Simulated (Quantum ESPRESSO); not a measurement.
# Electric field gradients in Rb₃ScF₆

```
CELL_PARAMETERS angstrom
      0.00000     4.62434     4.62434
      4.62434     0.00000     4.62434
      4.62434     4.62434     0.00000
ATOMIC_POSITIONS crystal
  Rb 0.75000 0.75000 0.75000
  Rb 0.25000 0.25000 0.25000
  Rb 0.50000 0.50000 0.50000
  Sc 0.00000 0.00000 0.00000
  F  0.78198 0.21802 0.21802
  F  0.21802 0.78198 0.78198
  F  0.21802 0.78198 0.21802
  F  0.78198 0.21802 0.78198
  F  0.21802 0.21802 0.78198
  F  0.78198 0.78198 0.21802
```
The cell comes from the Materials Project (a computed structure). It is Rb3ScF6 in Fm-3m; whether this form has been observed was not checked. Stability against distortions was not tested. The run has no spin polarisation.

Convention: |Vzz| is the largest principal value, η_Q = (Vxx − Vyy)/Vzz, |C_Q| = |eQVzz/h|. Cores are frozen. Against all-electron runs on small test molecules, this scheme's |Vzz| missed by −6 to +4 % (−29 % in KF) on F.

Quadrupole moments taken as inputs (sizes, barn, from the tables of PySCF and pymatgen): ⁸⁵Rb 0.276, ⁴⁵Sc 0.22.

Q: What do the calculations give at each independent site (field gradients by PBE PAW (JTH datasets; density from pw.x of a modified build of Quantum ESPRESSO, gradients reconstructed from it by a script), 22.5 Ha, k-mesh 4×4×4 through Γ)?

A: 
```
site                         site symmetry  Vzz (10²¹ V/m²)   η_Q  ∣C_Q∣ (MHz)
---------------------------  -------------  ---------------  ----  -----------
Rb1 (atoms 1, 2)                      -43m                0     –     0 (⁸⁵Rb)
Rb2 (atom 3)                          m-3m                0     –     0 (⁸⁵Rb)
Sc (atom 4)                           m-3m                0     –     0 (⁴⁵Sc)
F (atoms 5, 6, 7, 8, 9, 10)            4mm             0.99  0.00            –
```
